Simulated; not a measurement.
# Li on Re(0001): change of the work function, part 5 of 5

How does Li on the hcp site change the work function of Re(0001) as the layer fills?

Plane-wave DFT, PBE, built-in PAW (the session's first sound run).

So far, work function, upper face (eV): step 2 (the clean slab) 4.98; step 5 (the covered slab, k-mesh 12×12×1, coverage 1 ML) 3.81; step 7 (the slab at 0.25 ML, atoms frozen) 2.20; step 8 (the substrate of the 0.25 ML cell alone) 4.99; step 9 (the adsorbate layer of the 0.25 ML cell alone) 3.02.

## 11. Varying the input

This step: plane-wave DFT, PBE, built-in PAW, but for the change named below.

System of this step: Li/Re(0001). The cell holds 5 atoms: 4 Re and 1 Li. Cell: a = 2.760 Å, b = 2.760 Å, c = 27.125 Å, α = 90.0°, β = 90.0°, γ = 60.0°. Vacuum lies along c.

A run with a changed input: it repeats the earlier run at 1 ML with basis.ecutwfc to 40.4 Ry, hamiltonian.pseudopotentials to kind: paw_fr and magnetization to noncollinear: true, spin_orbit: true.

input.yaml

```yaml
crystal:
  lattice:
    - [2.76, 0.0, 0.0]
    - [1.38, 2.3902301144, 0.0]
    - [0.0, 0.0, 27.1252563103]
  atoms:
    - { symbol: Re, position: [0.6666666667, 0.6666666667, 0.3317940998] }
    - { symbol: Re, position: [0.0, 0.0, 0.4139573788] }
    - { symbol: Re, position: [0.6666666667, 0.6666666667, 0.4996401254] }
    - { symbol: Re, position: [0.0, 0.0, 0.5775816992] }
    - { symbol: Li, position: [0.6666666667, 0.6666666667, 0.6682059002] }
kpoints:
  mp_grid: { grid: [12, 12, 1] }
hamiltonian:
  xc: pbe
  pseudopotentials: { kind: paw_fr }
scf:
  occupations: { method: fermi_dirac, width: 0.1 }
  convergence: { dr2_threshold: 1.0e-08 }
efield:
  axis: 3
  dipole_correction: true
  ramp_position: 0.97
  ramp_width: 0.06
relax:
  f_tol: 0.02
  max_steps: 60
  constraints: [{ sites: [0, 1] }]
output:
  bader: true
  write_potential: true
  write_density: true
  volumetric_format: npy
basis:
  ecutwfc: "40.4 Ry"
magnetization:
  noncollinear: true
  spin_orbit: true
```

Launch:

```
> dft run input.yaml --threads 4 --pin off --max-ram 6144MiB --backend cpu --events-out ev --progress --plain --runs-dir out
```

Numbers of over 12 decimals in the logs are rounded to 6 here.

Log:

```text
[...]
non-collinear run that drives no moment, with spin-orbit: no starting moment large enough to seed its density (crystal.atoms[].spin), no starting occupations that ask for one, no magnetisation constraint and no magnetic field, so the semilocal B_xc is pinned to zero
Crystal: 5 atoms, lattice volume = 178.946 Å³
Basis set: ecut = 549.670002 eV, 5167 PW (Γ), exchange–correlation on 48×48×432 points (8 copies of the dense FFT grid, shifted against one another)
Bands: 76, of which v1, the nominal top of the filled ones, is band 63 counted from 1 (62 counted from 0)
Symmetry: 6 space group operations + 6 with time reversal
[...]
k-points: 19 of 144 (time reversal used)
Projection manifold: j_resolved (fully-relativistic pseudo-atomic orbitals)
[...]
SCF iter   1: F=—  HF=-43784.829372 eV  |F-HF|=—  |Δ(HF+E_count)|=         —  Δρ=3.86e-2  dr2=2.19e1  dr2_m=0.00e0 (ungated)  ethr=3.10e-3  |M|=0.00e0 ∫|m|=0.00e0 μB  |m|>n=0.0e0 m-floor=0.0e0 τ_xc=0.0e0  β_m=1.00  p=0.000 e·Å  D=9.59e-9 V/Å  ΔV_dip=-0.00 eV  dr2_dipole=1.08e0  V_vac-E_F(+/−)=7.50/7.50 eV  ⟨swp⟩=10.7  Hψ=8498  notcnv=0
[...]
spin=Noncollinear: LDOS preconditioning applied to the charge; magnetization (m_x, m_y, m_z) channels mix plain (no charge-response kernel on spin).
SCF iter   2: F=—  HF=-43786.029763 eV  |F-HF|=—  |Δ(HF+E_count)|=    1.20e0  Δρ=3.81e-2  dr2=9.85e1  dr2_m=0.00e0 (ungated)  ethr=3.10e-3  |M|=0.00e0 ∫|m|=0.00e0 μB  |m|>n=0.0e0 m-floor=0.0e0 τ_xc=0.0e0  β_m=0.46  p=0.189 e·Å  D=1.91e-1 V/Å  ΔV_dip=-5.18 eV  dr2_dipole=3.82e1  V_vac-E_F(+/−)=-1.18/4.00 eV  ⟨swp⟩=17.6  Hψ=9720  notcnv=0  defer=33  recentre
[...]
SCF iter  14: F=-43782.871416 eV  HF=-43782.871416 eV  |F-HF|=1.63e-9  |Δ(HF+E_count)|=   6.18e-8  Δρ=6.48e-7  dr2=2.93e-9  dr2_m=0.00e0 (ungated)  ethr=1.59e-11  |M|=0.00e0 ∫|m|=0.00e0 μB  |m|>n=0.0e0 m-floor=0.0e0 τ_xc=0.0e0  p=0.043 e·Å  D=4.35e-2 V/Å  ΔV_dip=-1.18 eV  dr2_dipole=1.61e-9  V_vac-E_F(+/−)=3.94/5.13 eV  ⟨swp⟩=10.1  Hψ=11029  notcnv=0
SCF 1 converged in 14 iterations: F = -43782.871416 eV  dr2 = 2.93e-9
[...]
relax step   1: F+E_penalty+E_count = -43782.87141627 eV  Δ(F+E_penalty+E_count) = +0.000e0 eV  max|allowed force component| = 5.601e-1 eV/Å  Δτ_max = 0.0000 Å  (14 SCF iters, accepted)
Projection manifold: j_resolved (fully-relativistic pseudo-atomic orbitals)
[...]
SCF iter   1: F=—  HF=-43782.976173 eV  |F-HF|=—  |Δ(HF+E_count)|=         —  Δρ=1.02e-2  dr2=2.25e0  dr2_m=0.00e0 (ungated)  ethr=3.10e-3  |M|=0.00e0 ∫|m|=0.00e0 μB  |m|>n=0.0e0 m-floor=0.0e0 τ_xc=0.0e0  β_m=1.00  p=0.043 e·Å  D=4.35e-2 V/Å  ΔV_dip=-1.18 eV  dr2_dipole=3.63e-1  V_vac-E_F(+/−)=3.98/5.17 eV  ⟨swp⟩=7.2  Hψ=3875  notcnv=0  defer=11
[...]
SCF iter  11: F=-43782.864670 eV  HF=-43782.864670 eV  |F-HF|=4.69e-9  |Δ(HF+E_count)|=   9.13e-9  Δρ=9.15e-7  dr2=6.49e-9  dr2_m=0.00e0 (ungated)  ethr=1.59e-11  |M|=0.00e0 ∫|m|=0.00e0 μB  |m|>n=0.0e0 m-floor=0.0e0 τ_xc=0.0e0  p=0.054 e·Å  D=5.46e-2 V/Å  ΔV_dip=-1.48 eV  dr2_dipole=7.15e-10  V_vac-E_F(+/−)=3.64/5.12 eV  ⟨swp⟩=10.4  Hψ=10116  notcnv=0
SCF 2 converged in 11 iterations: F = -43782.864670 eV  dr2 = 6.49e-9
relax step   2: F+E_penalty+E_count = -43782.86466955 eV  Δ(F+E_penalty+E_count) = +6.747e-3 eV  max|allowed force component| = 7.670e-1 eV/Å  Δτ_max = 0.1961 Å  (11 SCF iters, rejected (line search))
Projection manifold: j_resolved (fully-relativistic pseudo-atomic orbitals)
[...]
SCF iter  10: F=-43782.895831 eV  HF=-43782.895831 eV  |F-HF|=4.63e-9  |Δ(HF+E_count)|=   1.99e-9  Δρ=9.90e-7  dr2=6.93e-9  dr2_m=0.00e0 (ungated)  ethr=1.59e-11  |M|=0.00e0 ∫|m|=0.00e0 μB  |m|>n=0.0e0 m-floor=0.0e0 τ_xc=0.0e0  p=0.047 e·Å  D=4.76e-2 V/Å  ΔV_dip=-1.29 eV  dr2_dipole=2.61e-9  V_vac-E_F(+/−)=3.83/5.12 eV  ⟨swp⟩=8.7  Hψ=11316  notcnv=0
SCF 3 converged in 10 iterations: F = -43782.895831 eV  dr2 = 6.93e-9
relax step   3: F+E_penalty+E_count = -43782.89583085 eV  Δ(F+E_penalty+E_count) = -2.441e-2 eV  max|allowed force component| = 4.915e-2 eV/Å  Δτ_max = 0.0969 Å  (10 SCF iters, accepted)
[...]
relax step   4: F+E_penalty+E_count = -43782.89589620 eV  Δ(F+E_penalty+E_count) = -6.535e-5 eV  max|allowed force component| = 6.565e-2 eV/Å  Δτ_max = 0.0590 Å  (9 SCF iters, accepted)
Projection manifold: j_resolved (fully-relativistic pseudo-atomic orbitals)
SCF iter   1: F=—  HF=-43782.897565 eV  |F-HF|=—  |Δ(HF+E_count)|=         —  Δρ=1.01e-3  dr2=1.57e-2  dr2_m=0.00e0 (ungated)  ethr=2.10e-4  |M|=0.00e0 ∫|m|=0.00e0 μB  |m|>n=0.0e0 m-floor=0.0e0 τ_xc=0.0e0  β_m=1.00  p=0.048 e·Å  D=4.89e-2 V/Å  ΔV_dip=-1.33 eV  dr2_dipole=5.49e-4  V_vac-E_F(+/−)=3.78/5.11 eV  ⟨swp⟩=2.2  Hψ=2484  notcnv=0  defer=21
[...]
SCF iter   8: F=-43782.896791 eV  HF=-43782.896791 eV  |F-HF|=7.71e-10  |Δ(HF+E_count)|=   3.74e-9  Δρ=1.06e-6  dr2=9.09e-9  dr2_m=0.00e0 (ungated)  ethr=1.59e-11  |M|=0.00e0 ∫|m|=0.00e0 μB  |m|>n=0.0e0 m-floor=0.0e0 τ_xc=0.0e0  p=0.048 e·Å  D=4.85e-2 V/Å  ΔV_dip=-1.31 eV  dr2_dipole=1.70e-12  V_vac-E_F(+/−)=3.80/5.12 eV  ⟨swp⟩=8.2  Hψ=10720  notcnv=0
SCF 5 converged in 8 iterations: F = -43782.896791 eV  dr2 = 9.09e-9
relax step   5: F+E_penalty+E_count = -43782.89679125 eV  Δ(F+E_penalty+E_count) = -8.951e-4 eV  max|allowed force component| = 3.211e-3 eV/Å  Δτ_max = 0.0251 Å  (8 SCF iters, accepted)
[...]
SCF converged after 8 iterations
Magnetization: |M| = 0.0000 μB,  M = (+0.0000, +0.0000, +0.0000) μB
Absolute magnetization: 0.0000 μB (∫|m|)
  site 0: m = (+0.0000, +0.0000, +0.0000) μB, |m| = 0.0000 μB  (R = 1.13 Å)
  site 1: m = (+0.0000, +0.0000, +0.0000) μB, |m| = 0.0000 μB  (R = 1.13 Å)
  site 2: m = (+0.0000, +0.0000, +0.0000) μB, |m| = 0.0000 μB  (R = 1.10 Å)
  site 3: m = (+0.0000, +0.0000, +0.0000) μB, |m| = 0.0000 μB  (R = 1.10 Å)
  site 4: m = (+0.0000, +0.0000, +0.0000) μB, |m| = 0.0000 μB  (R = 1.14 Å)
Free energy (F): -43782.896791 eV
[...]
Internal energy: -43782.768376 eV  (E = F + TS)
E sigma→0 (E₀):  -43782.832583 eV
Entropy (-TS):   -0.128416 eV (-25.683 meV/atom)
Fermi energy:    5.554333 eV
Dipole field:    D = 0.048477 V/Å  (p = 0.047940 e·Å, saw-weighted, corrected)
Work function:   Φ+ = 3.8031 eV   Φ− = 5.1180 eV
[...]
--- Forces (eV/Å), atoms counted from 1 ---
  atom   1  Re     0.00000000    -0.00000000     1.13443028
  atom   2  Re    -0.00000000     0.00000000    -1.13651468
  atom   3  Re    -0.00000000    -0.00000000     0.00321127
  atom   4  Re     0.00000000     0.00000000    -0.00158252
  atom   5  Li     0.00000000     0.00000000     0.00047752
  max |Σ_I F_I| component: 2.19e-5 eV/Å
--- Band table (eV; the first three rows and the last of 19) ---
  k-point 0: bands = [... 59 lower, 4.2768, 4.3928, 4.3928, 4.7429, 4.7429, 4.9613, 4.9613, 5.2256, ... 9 higher]
  k-point 1: bands = [... 59 lower, 4.3386, 4.4414, 4.5384, 4.7982, 4.8399, 4.9218, 5.0145, 5.2267, ... 9 higher]
  k-point 2: bands = [... 59 lower, 4.6874, 4.7518, 4.8195, 4.8544, 5.0400, 5.1697, 5.2746, 5.4386, ... 9 higher]
  k-point 18: bands = [... 59 lower, 4.3155, 5.3498, 5.3825, 6.2788, 6.2925, 6.8022, 6.8367, 7.6107, ... 9 higher]
--- Relaxed structure (5 steps of the walk, 4 accepted, 0 SCFs on fresh bases) ---
  F+E_penalty+E_count = -43782.89679125 eV   max|allowed force component| = 3.211e-3 eV/Å
  atoms:
    - { symbol: Re, position: [0.666667, 0.666667, 0.331794] }
[...]
- { symbol: Re, position: [0.666667, 0.666667, 0.499214] }
    - { symbol: Re, position: [-2.1590377905557172e-17, -2.22044604937956e-17, 0.578144] }
    - { symbol: Li, position: [0.666667, 0.666667, 0.663384] }
--- Bader charges: 5 sites ---
  site symbol  charge [e]  shift [e]  m_x [muB]  m_y [muB]  m_z [muB]
     0     Re     -0.0623     0.0001     0.0000     0.0000     0.0000
     1     Re      0.0522     0.0001     0.0000     0.0000     0.0000
     2     Re      0.0498     0.0001     0.0000     0.0000     0.0000
     3     Re     -0.7986     0.0004     0.0000     0.0000     0.0000
     4     Li      0.7589     0.0003     0.0000     0.0000     0.0000
  estimated error of the sums over rays = 5.4e-4 e
```

Run time: 3.1 min. Hardware: 4 threads of Arm Neoverse V1, shared host; peak memory 1.9 GiB.

Step by step:

```csv
step,energy less that of the first step (eV),largest force component (eV/Å)
1,0.0000,0.5601
2,0.0067,0.7670
3,-0.0244,0.0491
4,-0.0245,0.0657
5,-0.0254,0.0032
```

Relaxation step 2 was tried and not accepted.

The run keeps the 6 symmetry operations that it works with, so distortions that break them were not tested.

The atoms that moved most (Å):

```
atom     dx     dy      dz  length
 Li5  0.000  0.000  -0.131   0.131
 Re4  0.000  0.000   0.015   0.015
 Re3  0.000  0.000  -0.012   0.012
```

The relaxed structure:

```cif
data_structure
_symmetry_space_group_name_H-M 'P 1'
_symmetry_Int_Tables_number 1
_cell_length_a 2.7600
_cell_length_b 2.7600
_cell_length_c 27.1253
_cell_angle_alpha 90.000
_cell_angle_beta 90.000
_cell_angle_gamma 60.000
_cell_volume 178.95
loop_
_atom_site_label
_atom_site_type_symbol
_atom_site_fract_x
_atom_site_fract_y
_atom_site_fract_z
_atom_site_occupancy
Re1 Re 0.66667 0.66667 0.33179 1
Re2 Re 0.00000 0.00000 0.41396 1
Re3 Re 0.66667 0.66667 0.49921 1
Re4 Re 0.00000 0.00000 0.57814 1
Li5 Li 0.66667 0.66667 0.66338 1
```

Numbers from this step:

| Property | Result |
| --- | --- |
| energy at zero smearing | -43782.8326 eV |
| work function, upper face | 3.803 eV |
| work function, lower face | 5.118 eV |
| dipole along the normal | 0.04794 e·Å |
| step between the vacuum levels | -1.315 eV |

| quantity | this run | earlier run | difference |
| --- | --- | --- | --- |
| work function, upper face (eV) | 3.803 | 3.809 | -0.0060 |
| work function, lower face (eV) | 5.118 | 5.079 | 0.039 |
| dipole along the normal (e·Å) | 0.04794 | 0.04630 | 0.0016 |

What moves beyond 0.01 in its unit (for the dipole 0.5 % and 5e-5 e·Å): dipole along the normal (+0.00164 e·Å) and work function, lower face (+0.0389 eV).

## 12. The same run with other settings

This step: plane-wave DFT, PBE, built-in PAW.

System of this step: Re(0001). The cell holds 4 atoms: 4 Re. Cell: a = 2.760 Å, b = 2.760 Å, c = 24.686 Å, α = 90.0°, β = 90.0°, γ = 60.0°. Vacuum lies along c.

An input spoilt on purpose, to show how the run answers: it repeats the earlier run at 0 ML with efield.ramp_width from 0.06 to 0.9, and scf.max_iter set to 80.

input.yaml

```yaml
crystal:
  lattice:
    - [2.76, 0.0, 0.0]
    - [1.38, 2.3902301144, 0.0]
    - [0.0, 0.0, 24.6861]
  atoms:
    - { symbol: Re, position: [0.6666666667, 0.6666666667, 0.3645776368] }
    - { symbol: Re, position: [0.0, 0.0, 0.4548592123] }
    - { symbol: Re, position: [0.6666666667, 0.6666666667, 0.5451407877] }
    - { symbol: Re, position: [0.0, 0.0, 0.6354223632] }
kpoints:
  mp_grid: { grid: [12, 12, 1] }
hamiltonian:
  xc: pbe
scf:
  occupations: { method: fermi_dirac, width: 0.1 }
  convergence: { dr2_threshold: 1.0e-08 }
  max_iter: 80
efield:
  axis: 3
  dipole_correction: true
  ramp_position: 0.97
  ramp_width: 0.9
relax:
  f_tol: 0.02
  max_steps: 60
  constraints: [{ sites: [0, 1] }]
output:
  write_potential: true
  write_density: true
  volumetric_format: npy
```

Log:

```text
The last accepted step is kept in <dir> (removed where the run ends without a failure and the disk answers)
Engine: dft, aarch64-unknown-linux-gnu
Pseudopotentials: kind: paw
Pseudopotential: Re, paw, valence charge 15, recommended cutoff 420 eV (normal), Re.paw
Functional definition: PBE
  parameter kappa = 0.804
  parameter beta = 0.066725
  exchange = pbe_x(kappa = kappa, mu = beta*pi^2/3)
  correlation = pbe_c(beta = beta)
Crystal: 4 atoms, lattice volume = 162.855 Å³
Basis set: ecut = 420 eV, 3161 PW (Γ), exchange–correlation on 40×40×360 points (8 copies of the dense FFT grid, shifted against one another)
Bands: 36, of which v1, the nominal top of the filled ones, is band 30 counted from 1 (29 counted from 0)
Symmetry: 6 space group operations
k-points: 19 of 144 (time reversal used)
Non-local potential: Re, projectors of the file, l = 0: 3, l = 1: 2, l = 2: 2, l = 3: 1
PAW form: soft (Blöchl's): semilocal exchange-correlation on the pseudo side does not see the compensation charge
PAW one-centre angular grid: Re, 590 points (default); XC on 64 Gauss nodes
Initial density: superposition of atomic densities (neutral atoms: chi_scale 0, normalization atom), corrected by the library's trained network
Initial wavefunctions: pseudopotential atomic-orbital guess
Functional: x = pbe(κ = 0.804, μ = 0.219515), c = pbe(β = 0.066725)
Error: efield: ion 0 (Re) at fractional coordinate 0.3646 along the field axis lies inside the sawtooth ramp with 2 of the planes that the density is read on at each end, [0.9589, 0.8811] — the ramp must sit in vacuum (an ion there feels the fictitious reversed slope); set or move the ramp (efield.ramp_position / ramp_width) or move the geometry
```

Wall time 0.16 s (4 threads); peak memory 0.26 GiB.

The run ended with an error.

The program's message: “Error: efield: ion 0 (Re) at fractional coordinate 0.3646 along the field axis lies inside the sawtooth ramp with 2 of the planes that the density is read on at each end, [0.9589, 0.8811] — the ramp m …”

The fault put into the input: a ramp so wide that it reaches the atoms.

## 13. What came out

```
work function of the clean face                                                           : 4.98 eV
work function at 0.25 ML                                                                  : 2.19 eV
work function at 0.5 ML                                                                   : 2.38 eV
work function at 1 ML                                                                     : 3.81 eV
dipole per adsorbate at 0.25 ML, positive end outwards                                    : 1.92 D
step of the potential from the moved charge at 0.25 ML, upper less lower side, atoms held : -2.75 eV
```

Li lowers the work function of Re(0001) at the lowest coverage, by 2.79 eV: the adsorbate layer has its positive end outwards. The dipole per adsorbate falls from 1.92 to 0.20 D as the layer fills. Neighbouring dipoles depolarise each other, and heights and bonding change with coverage too. The slab has 4 layers, at the tabulated experimental lattice constant, one starting site was run, and quantum-size effects of a slab this thin can reach one or two tenths of an eV. Spin-orbit coupling enters in a check alone.

[Logs are printed without paths, hosts, clocks, repeated set-up lines and the standing remarks that a program may print on its own settings, such as how far it seeks lower states.]

[Hosts, paths, dates, database ids (printed as entryN), source tags and the programs' standing remarks are cut or masked in the printed files.]

[Maps of the electrostatic potential energy from the program leave out the sawtooth potential of an applied field or a dipole correction, so their vacuum need not be flat; planar profiles and work functions include it.]
